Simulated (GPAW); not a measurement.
# Y2NO2 MXene monolayer: simulated STM images

Wanted: filled- and empty-state images of Y2NO2 MXene monolayer, with its work function.

Main program and level: GPAW 26.7.0; GPAW, PAW setups; layer in a repeated cell with vacuum, relaxation of atoms and in-plane cell, in the first sound run; inputs show where later runs differ.

### Step 1. Starting point

The cell holds 5 atoms: 2 O, 2 Y and 1 N. Cell: a = 3.406 Å, b = 3.406 Å, c = 19.333 Å, α = 90.0°, β = 90.0°, γ = 120.0°. Vacuum lies along c.

### Step 2. Relaxation

Forces are removed first; all later runs use this geometry.

Input file run.py:

```python
import json
import numpy as np
from ase import Atoms
from ase.filters import FrechetCellFilter
from ase.optimize import BFGS
from gpaw import GPAW, PW

slab = Atoms(
    ['O', 'Y', 'N', 'Y', 'O'],
    positions=[
        [-0.00000, 1.96661, 7.00000],
        [1.70313, 0.98330, 8.32264],
        [0.00000, 0.00000, 9.66665],
        [-0.00000, 1.96661, 11.01067],
        [1.70313, 0.98330, 12.33331]],
    cell=[[3.40626, 0.0, 0.0], [-1.70313, 2.94991, 0.0], [0.0, 0.0, 19.3333]],
    pbc=[True, True, True])

slab.calc = GPAW(mode=PW(600), xc='PBE', kpts={'size': (9, 9, 1), 'gamma': True},
                 occupations={'name': 'fermi-dirac', 'width': 0.05}, nbands='160%',
                 convergence={'density': 1e-05}, maxiter=200,
                 symmetry={'tolerance': 1e-3}, txt='slab.txt')
result = {}
# The in-plane cell is free; stress needs a cell that repeats along all three vectors
path = []
opt = BFGS(FrechetCellFilter(slab, mask=[1, 1, 0, 0, 0, 1]), maxstep=0.2)
opt.attach(lambda: path.append((slab.get_potential_energy(), slab.positions.tolist(), slab.get_forces().tolist())))
result['relaxed'] = bool(opt.run(fmax=0.02, steps=45))
result['path'] = path
result['cell'] = slab.cell.tolist()
print('in-plane lattice', slab.cell.cellpar().round(4)[[0, 1, 5]])
energy = slab.get_potential_energy()
fermi = slab.calc.get_fermi_level()
v = slab.calc.get_electrostatic_potential().mean((0, 1)) - fermi
n = slab.calc.get_pseudo_density().mean((0, 1))
L = slab.cell[2, 2]
z = np.arange(len(v)) * L / len(v)
low, high = slab.positions[:, 2].min(), slab.positions[:, 2].max()
below, above = np.interp([low - 4.8, high + 4.8], z, v)
slopes = [np.interp(x, z, np.gradient(v, z)) for x in (low - 4.8, high + 4.8)]
eps = np.array([[slab.calc.get_eigenvalues(k, s) for k in range(len(slab.calc.get_ibz_k_points()))]
                for s in range(slab.calc.get_number_of_spins())]) - fermi
top, bottom = eps[eps < 0].max(), eps[eps > 0].min()
dipole = slab.get_dipole_moment()[2]
print(f'energy {energy:.4f} eV, Fermi level {fermi:.4f} eV, dipole {dipole:.5f} e A')
print(f'potential 4.8 A off the faces, from the Fermi level: lower {below:.4f} eV, upper {above:.4f} eV')
print(f'slope of the potential there: lower {slopes[0]:.5f}, upper {slopes[1]:.5f} eV/A')
print(f'nearest levels on the mesh: {top:.4f} and {bottom:.4f} eV')
print('magnetic moment', round(slab.get_magnetic_moment(), 3))
result.update(energy=energy, fermi=fermi, dipole=dipole, below=below, above=above, slopes=slopes, edges=[top, bottom],
              z=z.tolist(), v=v.tolist(), n=n.tolist(), positions=slab.positions.tolist(),
              forces=slab.get_forces(apply_constraint=False).tolist(), moments=slab.get_magnetic_moments().tolist())
json.dump(result, open('result.json', 'w'))
```

Run with:

```sh
$ OMP_NUM_THREADS=1 OPENBLAS_NUM_THREADS=1 python run.py
```

Output:

```text
Step          Energy          fmax
BFGS:    0      -37.395220        4.896385
BFGS:    1      -38.241638        3.448826
BFGS:    2      -39.367131        0.486283
BFGS:    3      -39.389326        0.526431
BFGS:    4      -39.414898        0.466749
BFGS:    5      -39.487709        0.354884
BFGS:    6      -39.516545        0.268559
BFGS:    7      -39.527964        0.176758
BFGS:    8      -39.534288        0.226852
BFGS:    9      -39.543801        0.251272
BFGS:   10      -39.551625        0.194329
BFGS:   11      -39.555757        0.086260
BFGS:   12      -39.556301        0.015853
in-plane lattice [  3.4859   3.4859 120.    ]
energy -39.5365 eV, Fermi level -2.2989 eV, dipole 0.00014 e A
potential 4.8 A off the faces, from the Fermi level: lower 6.6814 eV, upper 6.6808 eV
slope of the potential there: lower -0.00026, upper 0.00050 eV/A
nearest levels on the mesh: -0.0045 and 0.0137 eV
magnetic moment 0.0
```

Wall time 4.5 min (1 thread of AMD EPYC 9R14 (Zen 4), shared host); peak memory 0.46 GiB.

This step gave:

| Quantity | Value |
| --- | --- |
| dipole along the normal | 1.41e-4 e·Å |
| levels nearest the Fermi level on the mesh | -0.004491, 0.01365 eV from the Fermi level |

Electrostatic potential energy of an electron (without an applied field's), less the Fermi level, planar mean against z:

```
z (Å)  electrostatic potential energy of an electron (without an applied field's), less the Fermi level, planar mean (eV)
    0                                                                                                                6.68
    1                                                                                                                6.68
    2                                                                                                                6.68
    3                                                                                                                6.68
    4                                                                                                                6.68
    5                                                                                                                6.67
    6                                                                                                                6.38
    7                                                                                                               -1.47
    8                                                                                                               -16.3
    9                                                                                                               -1.02
   10                                                                                                               -1.76
   11                                                                                                               -14.0
   12                                                                                                               -10.3
   13                                                                                                                5.81
   14                                                                                                                6.64
   15                                                                                                                6.68
   16                                                                                                                6.68
   17                                                                                                                6.68
   18                                                                                                                6.68
   19                                                                                                                6.68
```

The pseudo valence density, planar mean oscillates, so the rows of the table below give means over windows of 0.5 Å about each position, cut where the curve ends. Its maxima inside the range that stand out by 2 % of the span (Å: e/Å³): 8.11: 0.943, 9.67: 0.518, 11.22: 0.943. Its minima: 8.98: 0.293, 10.36: 0.293.

The pseudo valence density, planar mean by z; means over each step:

z (Å), pseudo valence density, planar mean (e/Å³) and a bar:
```
      4.0      0.000 
      4.5      0.000 
      5.0      0.001 
      5.5      0.004 
      6.0      0.020 #
      6.5      0.113 ####
      7.0      0.505 #################
      7.5      0.860 ############################
      8.0      0.910 ##############################
      8.5      0.575 ###################
      9.0      0.331 ###########
      9.5      0.472 ################
     10.0      0.420 ##############
     10.5      0.352 ############
     11.0      0.732 ########################
     11.5      0.905 ##############################
     12.0      0.802 ##########################
     12.5      0.332 ###########
     13.0      0.063 ##
     13.5      0.012 
     14.0      0.002 
     14.5      0.000 
     15.0      0.000 
     15.5      0.000
```

The relaxation lowered the energy of the cell by 2.17 eV (energies extrapolated to zero smearing; the optimiser's log prints free energies). The largest force left on a free atom is 0.016 eV/Å.

### Step 3. Plane waves, PBE

With the geometry fixed, the planar mean of the potential gives the vacuum level on each side.

This step: GPAW, PAW setups; slab in vacuum (GPAW 26.7.0).

The cell differs from the one that the last finished run ended in (c 19.333 → 18.695 Å).

Input file run.py:

```python
import json
import numpy as np
from ase import Atoms
from ase.dft.stm import STM
from gpaw import GPAW, PW

slab = Atoms(
    ['O', 'Y', 'N', 'Y', 'O'],
    positions=[
        [-0.00000, 2.01258, 7.00000],
        [1.74294, 1.00628, 7.78995],
        [0.00000, -0.00000, 9.34738],
        [-0.00000, 2.01258, 10.90483],
        [1.74294, 1.00628, 11.69478]],
    cell=[[3.48588, -0.0, 0.0], [-1.74294, 3.01886, 0.0], [0.0, 0.0, 18.6948]],
    pbc=[True, True, False])

slab.calc = GPAW(mode=PW(500), xc='PBE', kpts={'size': (9, 9, 1), 'gamma': True},
                 occupations={'name': 'fermi-dirac', 'width': 0.05}, nbands='160%',
                 convergence={'density': 1e-05}, maxiter=200,
                 poissonsolver={'dipolelayer': 'xy'},
                 symmetry={'tolerance': 1e-3}, txt='slab.txt')
result = {}
energy = slab.get_potential_energy()
fermi = slab.calc.get_fermi_level()
v = slab.calc.get_electrostatic_potential().mean((0, 1)) - fermi
n = slab.calc.get_pseudo_density().mean((0, 1))
L = slab.cell[2, 2]
z = np.arange(len(v)) * L / len(v)
low, high = slab.positions[:, 2].min(), slab.positions[:, 2].max()
below, above = np.interp([low - 4.8, high + 4.8], z, v)
slopes = [np.interp(x, z, np.gradient(v, z)) for x in (low - 4.8, high + 4.8)]
eps = np.array([[slab.calc.get_eigenvalues(k, s) for k in range(len(slab.calc.get_ibz_k_points()))]
                for s in range(slab.calc.get_number_of_spins())]) - fermi
top, bottom = eps[eps < 0].max(), eps[eps > 0].min()
dipole = slab.get_dipole_moment()[2]
print(f'energy {energy:.4f} eV, Fermi level {fermi:.4f} eV, dipole {dipole:.5f} e A')
print(f'potential 4.8 A off the faces, from the Fermi level: lower {below:.4f} eV, upper {above:.4f} eV')
print(f'slope of the potential there: lower {slopes[0]:.5f}, upper {slopes[1]:.5f} eV/A')
print(f'nearest levels on the mesh: {top:.4f} and {bottom:.4f} eV')
print('magnetic moment', round(slab.get_magnetic_moment(), 3))
result.update(energy=energy, fermi=fermi, dipole=dipole, below=below, above=above, slopes=slopes, edges=[top, bottom],
              z=z.tolist(), v=v.tolist(), n=n.tolist(), positions=slab.positions.tolist(),
              forces=slab.get_forces(apply_constraint=False).tolist(), moments=slab.get_magnetic_moments().tolist())

# Images need the states of the whole zone, up to time reversal
slab.calc = slab.calc.fixed_density(symmetry={'point_group': False}, txt='states.txt', nbands='220%',
                                    convergence={'bands': 'CBM+0.8'})
stm = STM(slab)
result['stm'] = []
for bias in [-0.5, 0.5]:
    height = high + 3.0
    current = stm.get_averaged_current(bias, height)
    x, y, h = stm.scan(bias, current)
    i, f = divmod(height / L * stm.ldos.shape[2], 1)
    I = abs((1 - f) * stm.ldos[:, :, int(i)] + f * stm.ldos[:, :, int(i) + 1])
    print(f'bias {bias} V: mean current at 3.0 A {current:.4e}, corrugation {np.ptp(h):.4f} A')
    result['stm'].append(dict(bias=bias, current=current, h=(h - high).tolist(), I=I.tolist()))
json.dump(result, open('result.json', 'w'))
```

Output:

```text
energy -38.4385 eV, Fermi level -2.1493 eV, dipole -0.00035 e A
potential 4.8 A off the faces, from the Fermi level: lower 6.6829 eV, upper 6.6891 eV
slope of the potential there: lower -0.00147, upper 0.00147 eV/A
nearest levels on the mesh: -0.0032 and 0.0136 eV
magnetic moment 0.0
bias -0.5 V: mean current at 3.0 A 7.1704e-06, corrugation 0.5350 A
bias 0.5 V: mean current at 3.0 A 1.9209e-06, corrugation 0.4605 A
```

Run time: 66 s. Hardware: 1 thread; peak memory 0.47 GiB.

Numbers from this step:

| Property | Result |
| --- | --- |
| dipole along the normal | -3.51e-4 e·Å |
| levels nearest the Fermi level on the mesh | -0.003223, 0.01358 eV from the Fermi level |
| upper work function | 6.689 eV |
| lower work function | 6.683 eV |
| corrugation -0.5 | 0.5350 Å |
| corrugation 0.5 | 0.4605 Å |

The electrostatic potential energy of an electron (without an applied field's), less the Fermi level, planar mean by z:

```
z (Å)  electrostatic potential energy of an electron (without an applied field's), less the Fermi level, planar mean (eV)
    0                                                                                                                6.69
    1                                                                                                                6.68
    2                                                                                                                6.68
    3                                                                                                                6.68
    4                                                                                                                6.68
    5                                                                                                                6.65
    6                                                                                                                5.85
    7                                                                                                               -10.0
    8                                                                                                               -14.3
    9                                                                                                               -1.65
   10                                                                                                              -0.928
   11                                                                                                               -16.3
   12                                                                                                               -1.86
   13                                                                                                                6.38
   14                                                                                                                6.67
   15                                                                                                                6.69
   16                                                                                                                6.69
   17                                                                                                                6.69
   18                                                                                                                6.69
```

The pseudo valence density, planar mean by z:

```
z (Å)  pseudo valence density, planar mean (e/Å³)
  4.0                                      8.5e-5
  4.5                                      4.1e-4
  5.0                                     0.00194
  5.5                                     0.00957
  6.0                                      0.0533
  6.5                                       0.295
  7.0                                       0.826
  7.5                                       0.898
  8.0                                       0.771
  8.5                                       0.330
  9.0                                       0.419
  9.5                                       0.496
 10.0                                       0.306
 10.5                                       0.541
 11.0                                       0.937
 11.5                                       0.869
 12.0                                       0.520
 12.5                                       0.106
 13.0                                      0.0181
 13.5                                     0.00359
 14.0                                      7.3e-4
 14.5                                      1.5e-4
 15.0                                      3.3e-5
```

Tip height over the top atom over a1 and a2. Sample bias -0.5 V, constant current at the mean current 3.0 Å over the top atom.

Ten even steps from '_' (2.70 Å) to '@' (3.23 Å):
```
__..::--====++++++++++++====--::..__
::::::----==============----::::::::
------------==----==----------------
====----------::----------==========
++====----::....::----====++++++++++
++++====--......--====++++**********
**++==--::....::--==++**############
**++==----::----==++**##%%%%%%%%%%##
**++====----====++**##%%@@@@@@@@%%##
**++==------==++**##%%@@@@@@@@@@%%##
**++==----==++**##%%@@@@@@@@@@@@%%##
++==------==++##%%@@@@@@@@@@@@@@%%##
++==----==++**##%%@@@@@@@@@@@@%%##**
==--::--==++**##%%@@@@@@@@@@%%##**++
--::::--==++**##%%@@@@@@@@%%##**++==
::..::--==++**##%%%%%%%%%%##**++==--
____::--==++**############**++==--::
____::--==++++**********++++==--::__
```
Columns: a1 from 0 to 0.944; rows upwards: a2 from 0 to 0.944.

Local density of states summed over the bias window over a1 and a2. Sample bias -0.5 V, constant height 3.0 Å over the top atom.

Values in units of 1e-5 arbitrary, 12 rows by 16 columns, each cell a mean:
```
0.4 0.4 0.4 0.5 0.6 0.6 0.7 0.7 0.7 0.7 0.6 0.5 0.5 0.4 0.4 0.4
0.4 0.4 0.4 0.5 0.5 0.5 0.5 0.5 0.5 0.5 0.5 0.5 0.4 0.4 0.4 0.4
0.6 0.5 0.5 0.5 0.5 0.5 0.5 0.5 0.5 0.5 0.5 0.5 0.6 0.6 0.6 0.6
0.7 0.6 0.6 0.5 0.5 0.5 0.5 0.5 0.5 0.6 0.7 0.7 0.8 0.8 0.8 0.8
0.8 0.7 0.6 0.5 0.5 0.5 0.5 0.5 0.6 0.8 0.9 1.0 1.1 1.1 1.0 0.9
0.8 0.7 0.6 0.5 0.4 0.5 0.6 0.7 0.8 1.0 1.0 1.1 1.1 1.1 1.0 1.0
0.8 0.7 0.6 0.5 0.5 0.6 0.7 0.9 1.0 1.1 1.2 1.2 1.2 1.1 1.1 1.0
0.7 0.6 0.5 0.5 0.6 0.7 0.8 1.0 1.1 1.2 1.2 1.2 1.2 1.1 1.0 0.9
0.6 0.5 0.4 0.5 0.6 0.8 1.0 1.1 1.2 1.2 1.2 1.2 1.2 1.1 1.0 0.8
0.5 0.4 0.4 0.5 0.6 0.8 1.0 1.1 1.1 1.1 1.1 1.1 1.1 1.0 0.8 0.6
0.4 0.4 0.4 0.5 0.6 0.8 0.9 1.0 1.0 1.0 1.0 1.0 0.9 0.7 0.6 0.5
0.5 0.5 0.4 0.5 0.6 0.7 0.8 0.9 0.9 0.9 0.8 0.8 0.7 0.5 0.4 0.4
```
Columns: a1 from 0 to 0.944; rows upwards: a2 from 0 to 0.944.

Tip height over the top atom over a1 and a2. Sample bias 0.5 V, constant current at the mean current 3.0 Å over the top atom.

Ten even steps from '0' (2.78 Å) to '9' (3.24 Å):
```
012344444444443210
222344443444432223
333443333334433333
344433323334443333
444332222334445555
444332023344456665
444322223444566665
443332333446776776
444333344467877876
444333444678888876
444444446789999876
444444457889998875
443344567789987765
332335666789876665
322335667888876653
212335667777766533
003335556666555333
402334444444443320
```
Columns: a1 from 0 to 0.944; rows upwards: a2 from 0 to 0.944.

Local density of states summed over the bias window over a1 and a2. Sample bias 0.5 V, constant height 3.0 Å over the top atom.

Values in units of 1e-6 arbitrary, 12 rows by 16 columns, each cell a mean:
```
1.8 1.5 1.5 1.7 1.8 1.8 1.7 1.6 1.7 1.7 1.8 1.8 1.6 1.4 1.6 1.8
1.5 1.5 1.7 1.8 1.7 1.7 1.6 1.5 1.6 1.7 1.8 1.8 1.6 1.5 1.5 1.6
1.8 1.8 1.8 1.7 1.5 1.5 1.4 1.5 1.5 1.6 1.8 1.9 1.8 1.8 1.8 1.8
1.8 1.8 1.7 1.6 1.5 1.4 1.4 1.5 1.6 1.7 1.8 1.9 2.2 2.3 2.3 2.1
1.8 1.7 1.6 1.5 1.4 1.5 1.4 1.5 1.7 1.8 2.1 2.4 2.5 2.5 2.5 2.2
1.8 1.7 1.6 1.5 1.5 1.5 1.6 1.6 1.8 2.1 2.4 2.6 2.6 2.6 2.5 2.2
1.8 1.7 1.7 1.7 1.7 1.7 1.7 1.9 2.3 2.3 2.3 2.5 2.4 2.3 2.3 2.2
1.8 1.8 1.8 1.8 1.8 1.8 2.0 2.4 2.5 2.4 2.4 2.4 2.4 2.5 2.5 2.2
1.8 1.7 1.6 1.7 1.9 2.1 2.4 2.6 2.6 2.5 2.4 2.5 2.6 2.6 2.4 2.1
1.5 1.4 1.4 1.6 1.9 2.3 2.5 2.6 2.6 2.3 2.4 2.6 2.6 2.5 2.3 1.8
1.7 1.7 1.6 1.6 1.9 2.2 2.3 2.4 2.3 2.3 2.4 2.4 2.3 2.1 1.7 1.6
1.9 1.8 1.6 1.6 1.8 1.9 1.9 2.0 1.9 2.0 1.9 1.9 1.9 1.6 1.6 1.8
```
Columns: a1 from 0 to 0.944; rows upwards: a2 from 0 to 0.944.

Force by atom:

```
atom  x (eV/Å)  y (eV/Å)  z (eV/Å)    size
  O1    0.0000    0.0000    0.0715  0.0715
  Y2    0.0000    0.0000   -0.0190  0.0190
  N3    0.0000    0.0000    0.0000  0.0000
  Y4    0.0000    0.0000    0.0190  0.0190
  O5    0.0000    0.0000   -0.0715  0.0715
```

The potential is flat to 0.001 eV/Å where it is read, so the vacuum is wide enough.

### Step 4. What came out

| Item | Value |
| --- | --- |
| work function, upper and lower face | 6.689 and 6.683 eV |
| dipole along the normal | -3.5e-4 e Å |
| corrugation at -0.5 V | 0.535 Å |
| corrugation at 0.5 V | 0.461 Å |

What this shows: The corrugation at constant current is largest at -0.5 V, where the tip height varies by 0.54 Å over the cell. Negative sample bias images filled states, positive bias empty ones. The images are of Tersoff-Hamann type: an s-wave tip, no tip-sample forces, heights closer than in a microscope. The small printed dipole stands for a step of 6.0 meV from the lower to the upper face, and the probes find 6.2 meV; values this small are near the numerical noise of both. The cell holds an odd number of electrons, so without spin polarisation it must come out metallic and without a moment, whatever its true state. The layer's cell and atoms come from the relaxation; spin-orbit coupling and temperature are left out.

[Logs are printed without paths, hosts, clocks, repeated set-up lines and the standing remarks that a program may print on its own settings, such as how far it seeks lower states.]

[Hosts, paths, dates, database ids (printed as entryN), source tags and the programs' standing remarks are cut or masked in the printed files.]
